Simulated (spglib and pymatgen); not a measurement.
Cs$_{2}$TlInF$_{6}$: one structure

Consider the following.

```yaml
crystal:
  lattice:
    - [0.00000, 4.82113, 4.82113]
    - [4.82113, 0.00000, 4.82113]
    - [4.82113, 4.82113, 0.00000]
  atoms:
    - { symbol: Cs, position: [0.75000, 0.75000, 0.75000] }
    - { symbol: Cs, position: [0.25000, 0.25000, 0.25000] }
    - { symbol: Tl, position: [0.00000, 0.00000, 0.00000] }
    - { symbol: In, position: [0.50000, 0.50000, 0.50000] }
    - { symbol: F, position: [0.71966, 0.28034, 0.28034] }
    - { symbol: F, position: [0.28034, 0.71966, 0.71966] }
    - { symbol: F, position: [0.28034, 0.71966, 0.28034] }
    - { symbol: F, position: [0.71966, 0.28034, 0.71966] }
    - { symbol: F, position: [0.28034, 0.28034, 0.71966] }
    - { symbol: F, position: [0.71966, 0.71966, 0.28034] }
```

Problem. What is the symmetry of this crystal? Give space group, standard cell and sites.

Solution. Cubic, point group m-3m, Pearson symbol cF40; the primitive cell holds 10 atoms. Sites, in one of the equivalent choices of origin:

Space group Fm-3m (No. 225); a = 9.642 Å, b = 9.642 Å, c = 9.642 Å, α = 90.00°, β = 90.00°, γ = 90.00°

| atom | site | symmetry | x | y | z |
|---|---|---|---|---|---|
| Cs | 8c | -43m | 0.2500 | 0.2500 | 0.2500 |
| Tl | 4a | m-3m | 0.0000 | 0.0000 | 0.0000 |
| In | 4b | m-3m | 0.5000 | 0.5000 | 0.5000 |
| F | 24e | 4m.m | 0.0000 | 0.0000 | 0.2803 |

Structure: Materials Project mp-989537, relaxed with DFT. Analysis: spglib and pymatgen, 0.01 Å.
